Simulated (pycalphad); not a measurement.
CALPHAD calculation (pycalphad, COST 507 light-alloy database (1999)), 1 atm. These are 1990s assessments: newer ones move some temperatures and phases. Diffusion is slow at the low end, where real alloys seldom reach equilibrium.

Molar enthalpy of Li-94.47Mg (wt.%) in equilibrium (SER reference):

```json
[
 {"T (°C)": "877", "H (kJ/mol)": "31.37", "phases": "LIQUID"},
 {"T (°C)": "837", "H (kJ/mol)": "30.04", "phases": "LIQUID"},
 {"T (°C)": "797", "H (kJ/mol)": "28.70", "phases": "LIQUID"},
 {"T (°C)": "757", "H (kJ/mol)": "27.37", "phases": "LIQUID"},
 {"T (°C)": "717", "H (kJ/mol)": "26.03", "phases": "LIQUID"},
 {"T (°C)": "677", "H (kJ/mol)": "24.70", "phases": "LIQUID"},
 {"T (°C)": "637", "H (kJ/mol)": "23.37", "phases": "LIQUID"},
 {"T (°C)": "597", "H (kJ/mol)": "16.61", "phases": "HCP_A3 + LIQUID"},
 {"T (°C)": "557", "H (kJ/mol)": "13.78", "phases": "HCP_A3 + BCC_A2"},
 {"T (°C)": "517", "H (kJ/mol)": "12.56", "phases": "HCP_A3"},
 {"T (°C)": "477", "H (kJ/mol)": "11.36", "phases": "HCP_A3"},
 {"T (°C)": "437", "H (kJ/mol)": "10.18", "phases": "HCP_A3"},
 {"T (°C)": "397", "H (kJ/mol)": "9.01", "phases": "HCP_A3"},
 {"T (°C)": "357", "H (kJ/mol)": "7.86", "phases": "HCP_A3"},
 {"T (°C)": "317", "H (kJ/mol)": "6.72", "phases": "HCP_A3"},
 {"T (°C)": "277", "H (kJ/mol)": "5.59", "phases": "HCP_A3"},
 {"T (°C)": "237", "H (kJ/mol)": "4.48", "phases": "HCP_A3"},
 {"T (°C)": "197", "H (kJ/mol)": "3.38", "phases": "HCP_A3"},
 {"T (°C)": "157", "H (kJ/mol)": "2.29", "phases": "HCP_A3"},
 {"T (°C)": "117", "H (kJ/mol)": "1.23", "phases": "HCP_A3"},
 {"T (°C)": "77", "H (kJ/mol)": "0.19", "phases": "HCP_A3"}
]
```

Cooling from 637 °C to 557 °C, across the freezing range, releases 9.6 kJ/mol, or 449 J/g. The slope is 33 J/(mol K) in the liquid and 31 J/(mol K) just below the solidus, where it includes any heat of precipitation. Liquidus 610 °C, solidus 592 °C. Changes were sought between steps of 40 K, so a narrower field can be missed.

BCC_A2 is bcc; HCP_A3 is hcp.
